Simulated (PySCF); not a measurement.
Gas-phase reaction: 2 SnO + 2 H2 → SnO2 + SnH4

Energies from PySCF, thermal terms from the rigid-rotor harmonic-oscillator model, ideal gas at 1 bar. † marks an energy on the PBE0/def2-TZVP geometry and frequencies; other levels use their own. All species are closed-shell singlets. Sn: scalar-relativistic def2 core potential, no spin-orbit coupling. SnO2: computed as isolated molecules; such fragments, hydroxides, amides, oligomers or adducts are transient or little studied in the gas. The harmonic model lacks anharmonicity and excited electronic states, which grow with temperature; levels with a mode under 35 cm⁻¹ are left out.

```json
[
 {"level": "BLYP/def2-TZVP†", "ΔE electronic, kJ": "178", "ΔH°(298 K), kJ": "184", "ΔS°(298 K), J/K": "-240", "ΔG°(800 K), kJ": "379"},
 {"level": "HF/def2-TZVP†", "ΔE electronic, kJ": "94", "ΔH°(298 K), kJ": "100", "ΔS°(298 K), J/K": "-240", "ΔG°(800 K), kJ": "295"},
 {"level": "M06-2X/def2-TZVP†", "ΔE electronic, kJ": "116", "ΔH°(298 K), kJ": "122", "ΔS°(298 K), J/K": "-240", "ΔG°(800 K), kJ": "317"},
 {"level": "PBE/def2-SVP", "ΔE electronic, kJ": "125", "ΔH°(298 K), kJ": "129", "ΔS°(298 K), J/K": "-239", "ΔG°(800 K), kJ": "323"},
 {"level": "ωB97M-V/def2-TZVP†", "ΔE electronic, kJ": "112", "ΔH°(298 K), kJ": "118", "ΔS°(298 K), J/K": "-240", "ΔG°(800 K), kJ": "313"}
]
```
ΔH° is lowest at HF/def2-TZVP† and highest at BLYP/def2-TZVP†. No reference value is set beside these.
